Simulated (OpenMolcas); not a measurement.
System: Ni(Cl)(k2OAc)(NH3)2, isolated, at a loosely converged GFN2-xTB geometry, the same for all spins.

```xyz
17

Ni     0.0000     0.0000     0.0000
Cl    -0.9802     1.9030    -0.1831
C      1.8489    -0.0494     3.4546
C      1.1370    -0.0345     2.1282
O     -0.0557    -0.4304     2.0447
O      1.7350     0.3494     1.0870
H      2.7954     0.4768     3.3746
H      1.2157     0.4144     4.2067
H      2.0272    -1.0827     3.7469
N     -1.8241    -1.0979    -0.4389
H     -2.4167    -0.5376    -1.0470
H     -2.2589    -1.1168     0.4827
H     -1.7740    -2.0482    -0.7937
N      0.9802     0.2323    -1.9214
H      0.5230     1.0315    -2.3562
H      1.0364    -0.5260    -2.5914
H      1.9251     0.5150    -1.6669
```

Total charge 0.

Write the OpenMolcas input for a CASSCF on the 3d orbitals of Ni, averaged over all states of the highest spin that this space holds, in ANO-RCC-VDZP on Ni, Cl, O, N and ANO-RCC-VDZ on C, H with RICD, no symmetry, and integrals for a later spin-orbit step. Starting orbitals come from a file.

Ni2+ has 8 active electrons in 5 orbitals; the highest spin is the triplet, with 10 states.

```
&GATEWAY
Coord
17
Angstrom
Ni     0.000000     0.000000     0.000000
Cl    -0.980200     1.903000    -0.183100
C      1.848900    -0.049400     3.454600
C      1.137000    -0.034500     2.128200
O     -0.055700    -0.430400     2.044700
O      1.735000     0.349400     1.087000
H      2.795400     0.476800     3.374600
H      1.215700     0.414400     4.206700
H      2.027200    -1.082700     3.746900
N     -1.824100    -1.097900    -0.438900
H     -2.416700    -0.537600    -1.047000
H     -2.258900    -1.116800     0.482700
H     -1.774000    -2.048200    -0.793700
N      0.980200     0.232300    -1.921400
H      0.523000     1.031500    -2.356200
H      1.036400    -0.526000    -2.591400
H      1.925100     0.515000    -1.666900
Basis = ANO-RCC-VDZP, C.ANO-RCC-VDZ, H.ANO-RCC-VDZ
Group = NoSym
NoMove
RICD
AMFI
AngMom = 0.0 0.0 0.0
&SEWARD
* start.h5: active orbitals start as Ni1 3d, inactive ones as the lowest guess orbitals orthogonal to them
&RASSCF
FileOrb = start.h5
Spin = 3
NActEl = 8 0 0
Inactive = 44
RAS2 = 5
CIRoot = 10 10 1
Iter = 200 100
OrbListing = nothing
PrWf = 0.1
```

This input converged in 16 iterations.
